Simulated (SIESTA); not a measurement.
Input and output of a self-consistent single point for InSb (R3m, 2 atoms in the cell) (SIESTA).

Computed with LDA PW92, numerical atomic orbitals DZP, PseudoDojo LDA standard norm-conserving potentials (rewritten from UPF to PSML) in SIESTA 5.4.2.

```
InSb
1.0
    0.00000     3.23028     3.23028
    3.23028     0.00000     3.23028
    3.23028     3.23028     0.00000
In Sb
1 1
Direct
  0.00447   0.00447   0.00447
  0.25000   0.25000   0.25000
```

Reference input (self-consistent single point, DFT, LDA PW92, numerical atomic orbitals DZP, PseudoDojo LDA standard norm-conserving potentials (rewritten from UPF to PSML)): XC.functional = LDA; XC.authors = PW92; potentials = PseudoDojo LDA standard; PAO.BasisSize = DZP; PAO.EnergyShift = 0.01 Ry; MeshCutoff = 350 Ry; kgrid.MonkhorstPack = 7 7 7; OccupationFunction = FD; ElectronicTemperature = 10 meV; MaxSCFIterations = 150; SCF.Mixer.Method = Pulay; SCF.Mixer.Weight = 0.1. This run's input differs from it in these lines:

```diff
@@ -28,8 +28,8 @@
 %block kgrid.MonkhorstPack
-    7   0   0  0.0
-    0   7   0  0.0
-    0   0   7  0.0
+    6   0   0  0.0
+    0   6   0  0.0
+    0   0   6  0.0
 %endblock kgrid.MonkhorstPack
 OccupationFunction           FD
-ElectronicTemperature        10.0 meV
+ElectronicTemperature        20.0 meV
```

The program printed (abridged):

```
        iscf     Eharris(eV)        E_KS(eV)     FreeEng(eV)     dDmax    Ef(eV) dHmax(eV)
   scf:    1    -4269.540977    -4268.887268    -4268.887529  1.300543 -3.626582  3.873929
   scf:    2    -4269.069708    -4268.980179    -4268.980527  0.021601 -3.679672  3.224124
   scf:    3    -4269.319229    -4269.184420    -4269.184677  0.097577 -3.830044  0.656970
   scf:    4    -4269.189911    -4269.188159    -4269.188416  0.018061 -3.884740  0.377216
   scf:    5    -4269.191933    -4269.190722    -4269.190979  0.009851 -3.877026  0.029038
   [... 2 lines left out ...]
   scf:    8    -4269.190825    -4269.190825    -4269.191082  0.000127 -3.860387  0.000577
   scf:    9    -4269.190825    -4269.190825    -4269.191082  0.000073 -3.860225  0.001565
   scf:   10    -4269.190825    -4269.190825    -4269.191082  0.000052 -3.860367  0.000043
   scf:   11    -4269.190825    -4269.190825    -4269.191082  0.000001 -3.860370  0.000026
SCF Convergence by DM+H criterion
max |DM_out - DM_in|         :     0.0000013973
max |H_out - H_in|      (eV) :     0.0000259523
SCF cycle converged after 11 iterations

Using DM_out to compute the final energy and forces

siesta: E_KS(eV) =            -4269.1908

siesta: E_KS - E_eggbox =     -4269.1908

siesta: Atomic forces (eV/Ang):
     1   -0.213595   -0.213595   -0.213594
     2    0.214454    0.214454    0.214454
   Tot    0.000859    0.000859    0.000859
   Max    0.214454
   Res    0.214025    sqrt( Sum f_i^2 / 3N )
   Max    0.214454    constrained

Stress tensor Voigt[x,y,z,yz,xz,xy] (kbar):        1.68        1.68        1.68       -6.15       -6.15       -6.15
(Free)E + p*V (eV/cell)    -4269.2619
Target enthalpy (eV/cell)    -4269.1911

siesta: Program's energy decomposition (eV):
siesta: FreeEng =     -4269.191082

   [... lines left out ...]
siesta: Cell volume =         67.414063 Ang**3
siesta:          -1.68236836         -9.75101676  kBar
   [... lines left out ...]
               5dxz    5dx2-y2
   2 14.493   1.307   0.206   0.506   0.506   0.506   0.392   0.392   0.392
              2.006   2.006   2.007   2.006   2.007   0.061   0.061   0.037

              0.061   0.037

mulliken: Qtot =       28.000

Mulliken Atomic Populations:
Atom #   charge [q] valence [e]  Species
     1    -0.506982   13.506982  In
     2     0.506982   14.493018  Sb
 Total     0.000000
```

The run converged in 11 iterations. Against the reference run the free energy goes up by 6.6 meV/atom, the pressure hardly changes (-0.21 to -0.17 GPa) and the largest force hardly changes (0.375 to 0.371 eV/Å).

The starting cell has typed, rounded lattice constants, without a prior relaxation at this level. Its lattice was rescaled by up to half a per cent. One atom was moved a little off its site on purpose. Values carry the incompleteness of an atom-centred basis. The run gives no clean gap (levels at the Fermi energy touch, overlap or are partly filled at this smearing), which alone does not show that the compound is a metal.
